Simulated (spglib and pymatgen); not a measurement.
## Y3SbO7: a form to analyse

This cell was written in a non-standard basis with a shifted origin.

```xyz
22
Lattice="-3.7098 -5.2486 -7.4575 0.0000 10.4971 -7.4575 3.7098 -5.2486 7.4575" Properties=species:S:1:pos:R:3 pbc="T T T"
O      0.6102    -0.1432    -0.6381
O     -1.6440    -2.8918    -6.0075
O     -0.1884     2.4926    -7.6480
O     -1.6440     3.0848    -9.7362
O     -1.6440    -0.0847    -6.0075
O     -3.0996     2.4926   -11.8244
O     -0.1884    -5.3918    -0.6381
O     -0.1884     2.4926    -4.3669
O      0.6102    -2.7560    -0.1905
O      3.5214    -0.1432     3.5382
O      2.0658     2.4340    -2.2787
O      2.0658     5.2412    -2.2787
O      0.6102    -0.1432    -3.9193
O      2.0658    -0.7355     1.4500
Sb    -1.6440    -6.6982    -4.1431
Sb    -1.6440     3.7990    -7.8718
Y      0.0946     1.3377    -2.2787
Y     -1.6440    -1.4496    -4.1431
Y      0.0946     6.2602    -6.0075
Y      0.3272     1.0117    -6.0075
Y     -1.6440    -1.4496    -7.8718
Y      0.3272    -3.9109    -2.2787
```

Question: Find the space group, the conventional cell and the occupied Wyckoff positions.

Answer: Orthorhombic, point group mmm, Pearson symbol oS44; the primitive cell holds 22 atoms. Sites, in one of the equivalent choices of origin:

Space group Cmcm (No. 63); a = 7.420 Å, b = 10.497 Å, c = 7.457 Å, α = 90.00°, β = 90.00°, γ = 90.00°

```json
[
 {"atom": "Y", "site": "4b", "symmetry": "2/m..", "x": "0.0000", "y": "0.5000", "z": "0.0000"},
 {"atom": "Y", "site": "8g", "symmetry": "..m", "x": "0.2657", "y": "0.2655", "z": "0.2500"},
 {"atom": "Sb", "site": "4a", "symmetry": "2/m..", "x": "0.0000", "y": "0.0000", "z": "0.0000"},
 {"atom": "O", "site": "4c", "symmetry": "m2m", "x": "0.0000", "y": "0.6374", "z": "0.2500"},
 {"atom": "O", "site": "4c", "symmetry": "m2m", "x": "0.0000", "y": "0.3700", "z": "0.2500"},
 {"atom": "O", "site": "4c", "symmetry": "m2m", "x": "0.0000", "y": "0.0680", "z": "0.7500"},
 {"atom": "O", "site": "16h", "symmetry": "1", "x": "0.1962", "y": "0.1244", "z": "0.0300"}
]
```

The structure is the DFT-relaxed one (GGA, GGA+U or r2SCAN) of Materials Project entry mp-981511. (spglib and pymatgen; tolerance 0.01 Å.)
